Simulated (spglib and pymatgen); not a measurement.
**Nd2ZnSb4: one structure**

This cell was written in a non-standard basis with a shifted origin.

```yaml
crystal:
  lattice:
    - [5.18892, 8.80043, 6.05928]
    - [-0.83324, -9.23023, -6.00301]
    - [0.12677, 0.71961, -4.31577]
  atoms:
    - { symbol: Nd, position: [0.31281, 0.79452, 0.50552] }
    - { symbol: Nd, position: [0.81281, 0.79578, 0.50426] }
    - { symbol: Sb, position: [0.81281, 0.39509, 0.90495] }
    - { symbol: Sb, position: [0.81281, 0.04515, 0.75489] }
    - { symbol: Sb, position: [0.31281, 0.19521, 0.10483] }
    - { symbol: Sb, position: [0.31281, 0.54515, 0.25489] }
    - { symbol: Zn, position: [0.31281, 0.04515, 0.75489] }
```

Question: Find the space group, the conventional cell and the occupied Wyckoff positions.

Answer: Tetragonal, point group -42m, Pearson symbol tP7; the primitive cell holds 7 atoms. Sites, in one of the equivalent choices of origin:

Space group P-4m2 (No. 115); a = 4.377 Å, b = 4.377 Å, c = 10.137 Å, α = 90.00°, β = 90.00°, γ = 90.00°

```json
[
 {"atom": "Nd", "site": "2g", "symmetry": "2mm.", "x": "0.0000", "y": "0.5000", "z": "0.2494"},
 {"atom": "Zn", "site": "1c", "symmetry": "-4m2", "x": "0.5000", "y": "0.5000", "z": "0.5000"},
 {"atom": "Sb", "site": "2g", "symmetry": "2mm.", "x": "0.5000", "y": "0.0000", "z": "0.3499"},
 {"atom": "Sb", "site": "1b", "symmetry": "-4m2", "x": "0.5000", "y": "0.5000", "z": "0.0000"},
 {"atom": "Sb", "site": "1a", "symmetry": "-4m2", "x": "0.0000", "y": "0.0000", "z": "0.0000"}
]
```

The structure is the DFT-relaxed one (GGA, GGA+U or r2SCAN) of Materials Project entry mp-1220245. Analysis: spglib and pymatgen, 0.01 Å.
